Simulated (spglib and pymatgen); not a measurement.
VAgOF4: a form to analyse

Space group P2₁/c (No. 14); a = 5.735 Å, b = 5.185 Å, c = 14.096 Å, α = γ = 90.00°, β = 99.62°

| atom | site | symmetry | x | y | z |
|---|---|---|---|---|---|
| V | 4e | 1 | 0.8231 | 0.0556 | 0.1425 |
| Ag | 4e | 1 | 0.3462 | 0.5656 | 0.1124 |
| O | 4e | 1 | 0.3510 | 0.3458 | 0.4181 |
| F | 4e | 1 | 0.1137 | 0.9663 | 0.1161 |
| F | 4e | 1 | 0.6085 | 0.2460 | 0.1994 |
| F | 4e | 1 | 0.8204 | 0.3270 | 0.0579 |
| F | 4e | 1 | 0.0987 | 0.3944 | 0.2381 |

Q: Compute the powder pattern for Ag Kα radiation (λ = 0.560885 Å).

A: Simulated powder pattern, Ag Kα, λ = 0.560885 Å (kinematic, ideal powder, no thermal factors, no anomalous dispersion; the 30 strongest lines at most, above 1 %, up to 2θ = 30°):

```
2θ (°)  d (Å)  I/Imax (%)       hkl
------  -----  ----------  --------
6.62    4.858          10     (011)
8.42    3.821          23     (110)
8.98    3.583         100     (111)
9.14    3.520         6.9  (-1 1 2)
9.26    3.474          49     (004)
10.03   3.209         8.7  (-1 0 4)
10.29   3.126          53  (-1 1 3)
11.39   2.827         6.9     (200)
11.55   2.786          19  (-2 0 2)
12.42   2.592          10     (020)
13.00   2.478         6.3     (202)
13.21   2.437          10     (114)
13.71   2.350          12  (-1 2 1)
13.80   2.335          21  (-2 1 3)
14.74   2.186         8.9     (122)
15.09   2.136          21     (115)
15.51   2.078          16     (024)
15.61   2.065          11     (213)
16.46   1.959         7.4  (-2 0 6)
17.01   1.896         7.8     (025)
17.30   1.865          11     (221)
17.45   1.849          15  (-1 1 7)
17.52   1.841         6.3  (-2 2 3)
18.00   1.793         8.8  (-3 1 1)
18.01   1.791         7.1     (222)
18.46   1.749         7.1  (-3 1 3)
19.28   1.675         7.7  (-2 1 7)
19.54   1.653         6.3     (130)
21.24   1.522         8.3  (-1 3 4)
26.39   1.229         6.2     (332)
```

The structure is the DFT-relaxed one (GGA, GGA+U or r2SCAN) of Materials Project entry mp-1194388. (spglib and pymatgen; tolerance 0.01 Å.)
